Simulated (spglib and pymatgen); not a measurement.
# Bi2TeO6 structure problem

An unreduced description of a crystal follows.

```
Bi2TeO6
1.0
   -9.76434   -11.27054    -7.32500
    7.05312     4.38008     2.69987
   -2.51158    -9.94249    -0.19528
Bi O Te
4 12 2
Direct
  0.79742   0.06152   0.88235
  0.14256   0.56152   0.38235
  0.82020   0.58430   0.35957
  0.16534   0.08430   0.85957
  0.23032   0.82291   0.62096
  0.73244   0.32291   0.12096
  0.66870   0.15065   0.79322
  0.00953   0.32291   0.12096
  0.51322   0.49517   0.44870
  0.45323   0.82291   0.62096
  0.73032   0.82291   0.62096
  0.23244   0.32291   0.12096
  0.95323   0.82291   0.62096
  0.44954   0.65065   0.29322
  0.50953   0.32291   0.12096
  0.29406   0.99517   0.94870
  0.48138   0.57291   0.37096
  0.48138   0.07291   0.87096
```

**Question.** What is the symmetry of this crystal? Give space group, standard cell and sites.

**Answer.** Orthorhombic, point group mmm, Pearson symbol oS36; the primitive cell holds 18 atoms. Sites, in one of the equivalent choices of origin:

Space group Cmce (No. 64); a = 5.3722 Å, b = 16.6139 Å, c = 5.3831 Å, α = β = γ = 90.00°

| atom | site | symmetry | x | y | z |
|---|---|---|---|---|---|
| Bi | 8f | m.. | 0.0000 | 0.1726 | 0.4886 |
| Te | 4a | 2/m.. | 0.0000 | 0.0000 | 0.0000 |
| O | 8f | m.. | 0.0000 | 0.1096 | 0.0777 |
| O | 8e | .2. | 0.2500 | 0.4718 | 0.2500 |
| O | 8e | .2. | 0.2500 | 0.2489 | 0.2500 |

Coordinates from mp-27251 of the Materials Project (computed, not measured). Worked out with spglib and pymatgen to 0.01 Å.
